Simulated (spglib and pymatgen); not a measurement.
**Mg2NiH4: a form to analyse**

Here is the system:

```yaml
crystal:
  lattice:
    - [7.11193, -3.17159, 0.00000]
    - [7.11193, 3.17159, 0.00000]
    - [-2.54272, 0.00000, 5.89466]
  atoms:
    - { symbol: Mg, position: [0.77600, 0.75200, 0.58040] }
    - { symbol: Mg, position: [0.22400, 0.24800, 0.41960] }
    - { symbol: Mg, position: [0.24800, 0.22400, 0.91960] }
    - { symbol: Mg, position: [0.75200, 0.77600, 0.08040] }
    - { symbol: Mg, position: [0.97690, 0.02310, 0.75000] }
    - { symbol: Mg, position: [0.02310, 0.97690, 0.25000] }
    - { symbol: Mg, position: [0.47440, 0.52560, 0.75000] }
    - { symbol: Mg, position: [0.52560, 0.47440, 0.25000] }
    - { symbol: Ni, position: [0.88970, 0.35010, 0.58190] }
    - { symbol: Ni, position: [0.11030, 0.64990, 0.41810] }
    - { symbol: Ni, position: [0.64990, 0.11030, 0.91810] }
    - { symbol: Ni, position: [0.35010, 0.88970, 0.08190] }
    - { symbol: H, position: [0.90050, 0.51530, 0.80320] }
    - { symbol: H, position: [0.09950, 0.48470, 0.19680] }
    - { symbol: H, position: [0.48470, 0.09950, 0.69680] }
    - { symbol: H, position: [0.51530, 0.90050, 0.30320] }
    - { symbol: H, position: [0.82320, 0.45420, 0.37780] }
    - { symbol: H, position: [0.17680, 0.54580, 0.62220] }
    - { symbol: H, position: [0.54580, 0.17680, 0.12220] }
    - { symbol: H, position: [0.45420, 0.82320, 0.87780] }
    - { symbol: H, position: [0.72020, 0.30040, 0.55250] }
    - { symbol: H, position: [0.27980, 0.69960, 0.44750] }
    - { symbol: H, position: [0.69960, 0.27980, 0.94750] }
    - { symbol: H, position: [0.30040, 0.72020, 0.05250] }
    - { symbol: H, position: [0.13510, 0.11330, 0.57760] }
    - { symbol: H, position: [0.86490, 0.88670, 0.42240] }
    - { symbol: H, position: [0.88670, 0.86490, 0.92240] }
    - { symbol: H, position: [0.11330, 0.13510, 0.07760] }
```

### Question
Determine the space group and list the independent atoms.

### Answer
Monoclinic, point group 2/m, Pearson symbol mS56; the primitive cell holds 28 atoms. Sites, in one of the equivalent choices of origin:

Space group C2/c (No. 15); a = 14.224 Å, b = 6.343 Å, c = 6.420 Å, α = γ = 90.00°, β = 113.33°

```tsv
atom	site	symmetry	x	y	z
Mg	8f	1	0.2640	0.4880	0.0804
Mg	4e	2	0.0000	0.0231	0.2500
Mg	4e	2	0.0000	0.5256	0.2500
Ni	8f	1	0.1199	0.2302	0.0819
H	8f	1	0.2079	0.3074	0.3032
H	8f	1	0.3613	0.1845	0.1222
H	8f	1	0.0103	0.2901	0.0525
H	8f	1	0.1242	0.0109	0.5776
```

The structure is the DFT-relaxed one (GGA, GGA+U or r2SCAN) of Materials Project entry mp-697331. (spglib and pymatgen; tolerance 0.01 Å.)
